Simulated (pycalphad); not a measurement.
# Phase fractions of Mg-13.6Cu-16.03Zn (wt.%)

CALPHAD calculation (pycalphad, COST 507 light-alloy database (1999)), 1 atm. The database dates from 1999; later assessments differ in places, in temperatures and in the compounds included. Amounts are mole fractions of atoms. Diffusion is slow at the low end, where real alloys seldom reach equilibrium.

| T (K) | LIQUID | HCP_A3 | LAVES_C15 | CUMG2 |
|---|---|---|---|---|
| 850 | 1.000 | - | - | - |
| 800 | 0.952 | 0.048 | - | - |
| 750 | 0.693 | 0.307 | - | - |
| 700 | - | 0.801 | 0.199 | - |
| 650 | - | 0.800 | 0.200 | - |
| 600 | - | 0.799 | 0.201 | - |
| 550 | - | 0.797 | 0.203 | - |
| 500 | - | 0.796 | 0.204 | - |
| 450 | - | 0.796 | 0.204 | - |
| 400 | - | 0.794 | 0.203 | 0.003 |
| 350 | - | 0.790 | 0.200 | 0.010 |

Database names, with the compositions (at.%) that they take in these runs: LAVES_C15: Zn 34-36 Mg 33 Cu 30-32; CUMG2: Mg 67 Cu 33. HCP_A3 is hcp.
